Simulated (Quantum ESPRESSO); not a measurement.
Field gradients of Cs2KSbF6 from the PAW reconstruction of the field gradient on a scalar-relativistic PBE ground state (a modified build of Quantum ESPRESSO, JTH datasets). The input of pw.x:

```
&CONTROL
  calculation = 'scf'
  prefix = 'x'
  pseudo_dir = './pseudo'
  outdir = './out'
  tprnfor = .true.
/
&SYSTEM
  ibrav = 0
  nat = 10
  ntyp = 4
  ecutwfc = 45
  ecutrho = 180
  occupations = 'fixed'
  nbnd = 46
/
&ELECTRONS
  conv_thr = 1e-11
/
ATOMIC_SPECIES
K 39.098 K.GGA_PBE-JTH.UPF
Cs 132.905 Cs.GGA_PBE-JTH.UPF
Sb 121.760 Sb.GGA_PBE-JTH.UPF
F 18.998 F.GGA_PBE-JTH.UPF
CELL_PARAMETERS angstrom
    0.000000000000     4.869674600000     4.725030800000
    4.869674600000     0.000000000000     4.725030800000
    4.869674600000     4.869674600000     0.000000000000
ATOMIC_POSITIONS crystal
K      0.500000000000     0.500000000000     0.500000000000
Cs     0.750000000000     0.750000000000     0.750000000000
Cs     0.250000000000     0.250000000000     0.250000000000
Sb     0.000000000000     0.000000000000    -0.000000000000
F      0.771248101700     0.228751898300     0.228751898300
F      0.228751898300     0.771248101700     0.771248101700
F      0.228751898300     0.771248101700     0.228751898300
F      0.771248101700     0.228751898300     0.771248101700
F      0.232332639300     0.232332639300     0.767667360700
F      0.767667360700     0.767667360700     0.232332639300
K_POINTS automatic
4 4 4 0 0 0
```
The cell was made here from a computed Materials Project entry: strained by -2 % along the cube axis and by +1 % across it, atoms relaxed (PBE without dispersion, pw.x of Quantum ESPRESSO, symmetry kept). The parent is Cs2KSbF6 in Fm-3m; whether this form has been observed was not checked. Stability against distortions was not tested.

Vzz is the sum of three terms, each taken along its main axis: the smooth valence density, the ions (nucleus and frozen core) with the augmentation charges of all other spheres, and the all-electron minus smooth density in the atom's own sphere. The split hangs on the datasets.  Cores are frozen. Against all-electron runs on small test molecules, this scheme's |Vzz| missed by +10 % on K, −6 to +4 % (−29 % in KF) on F. Sb had no test against all-electron runs. Spin–orbit coupling is left out, a limit on Sb.

| site | smooth valence density | ions and other spheres | own sphere | Vzz (a.u.) |
|---|---|---|---|---|
| K (atom 1) | -0.038 | 0.029 | ? | ? |
| Sb (atom 4) | -0.017 | 0.016 | ? | ? |
| F1 (atoms 5, 6, 7, 8) | -0.154 | 0.253 | ? | ? |
| F2 (atoms 9, 10) | -0.187 | 0.284 | ? | ? |

Q: Complete the blanks.

A: 
- K (atom 1), own sphere: -0.115
- K (atom 1), Vzz (a.u.): -0.124
- Sb (atom 4), own sphere: -0.167
- Sb (atom 4), Vzz (a.u.): -0.167
- F1 (atoms 5, 6, 7, 8), own sphere: 0.417
- F1 (atoms 5, 6, 7, 8), Vzz (a.u.): 0.517
- F2 (atoms 9, 10), own sphere: 0.386
- F2 (atoms 9, 10), Vzz (a.u.): 0.483
